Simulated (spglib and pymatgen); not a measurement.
Space group P-4m2 (No. 115); a = 4.106 Å, b = 4.106 Å, c = 5.798 Å, α = 90.00°, β = 90.00°, γ = 90.00°

```tsv
atom	site	symmetry	x	y	z
Mg	2g	2mm.	0.0000	0.5000	0.2624
Se	1b	-4m2	0.5000	0.5000	0.0000
S	1d	-4m2	0.0000	0.0000	0.5000
```

Question: Generate every atomic position in the conventional cell.

Answer: 4 atoms, in fractional coordinates:

```json
[
 {"atom": "Mg", "x": "0.0000", "y": "0.5000", "z": "0.2624"},
 {"atom": "Mg", "x": "0.5000", "y": "0.0000", "z": "0.7376"},
 {"atom": "Se", "x": "0.5000", "y": "0.5000", "z": "0.0000"},
 {"atom": "S", "x": "0.0000", "y": "0.0000", "z": "0.5000"}
]
```

Structure: Materials Project mp-1222122, relaxed with DFT. (spglib and pymatgen; tolerance 0.01 Å.)
